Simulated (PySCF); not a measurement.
Gas-phase reaction: 2 GeHCl + 2 H + Cl2 = 2 GeH2Cl2

Method: PySCF energies plus ideal-gas RRHO corrections (1 bar). † marks an energy on the PBE0/def2-TZVP geometry and frequencies; other levels use their own. MP2 freezes the core. Open shells (unrestricted): H (multiplicity 2); the rest are closed-shell singlets. Ge: all electrons, no relativistic terms. GeHCl: computed as isolated molecules; such fragments, hydroxides, amides, oligomers or adducts are transient or little studied in the gas. MP2 isn't extrapolated to the basis-set limit.

PBE/def2-SVP gives ΔH°(298 K) = -929 kJ.

Q: What do MP2/def2-SVP†, PBE/def2-TZVP†, ωB97M-V/def2-TZVP† give?

A: MP2/def2-SVP†: -1000 kJ; PBE/def2-TZVP†: -907 kJ; ωB97M-V/def2-TZVP†: -957 kJ. For scale, ΔH°(298 K) is -929 kJ at this level, -957 kJ at ωB97M-V/def2-TZVP†, and runs from -1019 to -825 kJ over the 20 levels computed († marks an energy on the PBE0/def2-TZVP geometry).
